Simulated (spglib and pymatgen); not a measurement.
## Na$_{2}$CdSn structure problem

Space group P6₃/mmc (No. 194); a = b = 4.9853 Å, c = 10.0425 Å, α = β = 90.00°, γ = 120.00°

```tsv
atom	site	symmetry	x	y	z
Na	4f	3m.	0.3333	0.6667	0.0827
Cd	2b	-6m2	0.0000	0.0000	0.2500
Sn	2d	-6m2	0.6667	0.3333	0.2500
```

Task: List the strongest reflections for Co Kα radiation (λ = 1.79026 Å).

Result: Simulated powder pattern, Co Kα, λ = 1.79026 Å (kinematic, ideal powder, no thermal factors, no anomalous dispersion; the 30 strongest lines at most, above 1 %, up to 2θ = 90°):

| 2θ (°) | I/Imax (%) | hkl |
|---|---|---|
| 20.54 | 100 | (0002) |
| 23.93 | 4.5 | (1 0 -1 0) |
| 26.09 | 52 | (1 0 -1 1) |
| 31.74 | 22 | (1 0 -1 2) |
| 39.55 | 56 | (1 0 -1 3) |
| 41.78 | 17 | (0004) |
| 42.09 | 89 | (1 1 -2 0) |
| 47.27 | 70 | (1 1 -2 2) |
| 48.72 | 6.6 | (1 0 -1 4) |
| 50.19 | 9.1 | (2 0 -2 1) |
| 53.66 | 5.0 | (2 0 -2 2) |
| 58.88 | 5.6 | (1 0 -1 5) |
| 59.13 | 17 | (2 0 -2 3) |
| 60.80 | 34 | (1 1 -2 4) |
| 64.66 | 8.3 | (0006) |
| 66.30 | 2.5 | (2 0 -2 4) |
| 67.52 | 7.7 | (2 1 -3 1) |
| 70.45 | 4.3 | (2 1 -3 2) |
| 75.00 | 2.8 | (2 0 -2 5) |
| 75.22 | 17 | (2 1 -3 3) |
| 76.92 | 15 | (3 0 -3 0) |
| 80.21 | 27 | (1 1 -2 6) |
| 80.64 | 15 | (3 0 -3 2) |
| 81.72 | 2.8 | (2 1 -3 4) |
| 82.22 | 2.4 | (1 0 -1 7) |
| 89.95 | 3.9 | (2 1 -3 5) |

Coordinates from mp-30492 of the Materials Project (computed, not measured). By spglib and pymatgen, symprec 0.01 Å.
